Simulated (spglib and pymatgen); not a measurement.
CoSbTe: one structure

Space group P2/m (No. 10); a = 5.269 Å, b = 3.811 Å, c = 6.231 Å, α = 90.00°, β = 91.22°, γ = 90.00°

```csv
atom,site,symmetry,x,y,z
Co,1h,2/m,0.5000,0.5000,0.5000
Co,1a,2/m,0.0000,0.0000,0.0000
Sb,2n,m,0.7188,0.5000,0.1362
Te,2m,m,0.2238,0.0000,0.3568
```

Q: List the strongest reflections for neutron radiation (λ = 1.5401 Å).

A: Simulated powder pattern, neutron, λ = 1.5401 Å (kinematic, ideal powder, no thermal factors, coherent scattering alone; the 30 strongest lines at most, above 1 %, up to 2θ = 90°):

```tsv
2θ (°)	I/Imax (%)	hkl
27.41	40	(011)
28.88	33	(110)
32.16	100	(-1 1 1)
32.49	93	(111)
33.06	76	(-1 0 2)
33.70	72	(102)
34.00	39	(200)
43.95	62	(-2 1 1)
44.46	65	(211)
47.68	62	(020)
49.96	92	(013)
59.24	56	(-1 2 2)
59.49	28	(-3 1 1)
59.65	54	(122)
59.84	51	(220)+(-3 0 2)
60.10	23	(311)
61.21	22	(-2 1 3)
69.37	29	(-2 0 4)
70.87	26	(204)
78.86	24	(-1 3 1)
79.04	22	(131)
79.88	29	(-3 2 2)
80.95	27	(322)
83.15	34	(-1 1 5)
84.04	31	(115)
86.18	24	(-2 3 1)
86.54	25	(231)
88.50	22	(314)
88.53	44	(-2 2 4)
89.94	40	(224)
```

Coordinates from mp-1226005 of the Materials Project (computed, not measured). Analysis: spglib and pymatgen, 0.01 Å.
